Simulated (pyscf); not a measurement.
Four-centre exchange: O=Mo(=O)(SiH₃)–Cl + SiH₄ -> O=MoH(=O)–SiH₃ + H₃Si–Cl

Gas phase, singlet surface, charge 0. Bonds broken: Mo1–Cl2, Si9–H10. Bonds formed: Mo1–H10, Cl2–Si9. Structures and frequencies: ωB97X-D3(BJ)/def2-SVP in PySCF.

Transition state (Å):

```xyz
13

Mo    -1.4616    -0.6005     0.2659
Cl    -1.3831    -0.1846     2.6742
O     -0.7784    -2.1036    -0.0180
O     -3.0578    -0.4424    -0.2225
Si    -0.5230     0.4441    -1.8381
H     -0.9494     1.8718    -1.9136
H      0.9671     0.3887    -1.7982
H     -1.0292    -0.3024    -3.0230
Si     0.3992     1.2523     1.9819
H     -0.3919     0.8141     0.5130
H     -0.2521     2.5801     1.8982
H      0.9278     1.0032     3.3515
H      1.6055     1.1224     1.1093
```

One imaginary mode, 317i cm⁻¹; descent along it reached the two sides named, in the forms told below.

```tsv
bond	change	reactant side (Å)	saddle	product side
Mo1–Cl2	breaks	2.293	2.445	2.552
Si9–H10	breaks	1.503	1.725	2.6
Mo1–H10	forms	2.333	1.791	1.736
Cl2–Si9	forms	3.3	2.392	2.140
```

Electronic energies relative to the separated reactants (kJ/mol):

```
level                   barrier  reaction energy  reverse barrier
----------------------  -------  ---------------  ---------------
ωB97X-D3(BJ)/def2-TZVP     50.1            +81.4            -31.3
PBE/def2-TZVP              71.6            +76.7             -5.1
r²SCAN/def2-TZVP           70.8            +79.4             -8.6
B3LYP-D3(BJ)/def2-TZVP     72.1            +79.8             -7.7
PBE0-D3(BJ)/def2-TZVP      58.2            +75.7            -17.5
M06-2X/def2-TZVP           72.6            +71.9              0.7
ωB97M-D3(BJ)/def2-TZVP     69.6            +68.8              0.8
HF/def2-TZVP              145.7            +67.0             78.7
```

With ωB97M-D3(BJ)/def2-TZVP energies and thermal terms (ideal gas, 1 atm, RRHO with modes under 100 cm⁻¹ raised to 100, one conformer, R ln 2 for chiral ones without a mode under 150 cm⁻¹), in kJ/mol:

```csv
T (K),ΔH‡,ΔG‡,ΔH,ΔG
298,73.7,120.5,+67.8,+63.5
600,74.7,167.7,+67.3,+59.5
900,76.8,213.7,+67.4,+55.7
1200,79.2,259.0,+67.6,+51.7
```

On the product side the descent ends in an adduct with a Cl–Mo contact, 63.8 kJ/mol under the separated species and 32.5 kJ/mol under the saddle at ωB97X-D3(BJ)/def2-TZVP. At ωB97X-D3(BJ)/def2-TZVP, PBE, r²SCAN, B3LYP-D3(BJ), PBE0-D3(BJ) the saddle lies under the separated products, which points to a path from their complex (located at ωB97X-D3(BJ) alone), and parting the products costs more than the saddle. What is counted as broken (Cl–Mo) persists as a longer contact in the product adduct; parting that adduct is a step of its own. One saddle was located; it need not be the lowest between these sides. Elements past Kr carry the def2 core potentials, without spin-orbit coupling.
